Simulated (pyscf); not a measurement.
Optimised with ωB97X-D3(BJ)/def2-SVP in PySCF. MP2 and CC: frozen core, UHF for open shells. ΔMP2 is the change of the MP2 total energy from the triple- to the quadruple-zeta basis.

Task: For the elementary gas-phase step `[CH2][CH2][F]` [doublet] → `[CH]=[CH2]` [doublet] + `[FH]` (doublet surface; C–F, C–H broken, F–H formed), what barrier and reaction energy does CCSD(T)/def2-TZVPP + ΔMP2(QZVPP) give, measured from the reactant's lowest minimum found?

Result: ΔE‡ = 194.7 kJ/mol, ΔE = +96.9 kJ/mol. Zero-point energy shifts the barrier by -10.1 kJ/mol. It is a 1,1-elimination, with an imaginary mode of 480i cm⁻¹. On the product side the descent ends in a complex, 17.9 kJ/mol under the separated species and 77.9 kJ/mol under the saddle at ωB97X-D3(BJ)/def2-TZVP. At ωB97X-D3(BJ) the barrier from the zero used here is 183.8 kJ/mol. This is the saddle that the search found; another between the same sides may lie lower. The CCSD(T) − MP2 part came from the unnamed code, without density fitting, on the same reference. A UHF reference is spin-contaminated (<S²> up to 0.96), which harms MP2 most.
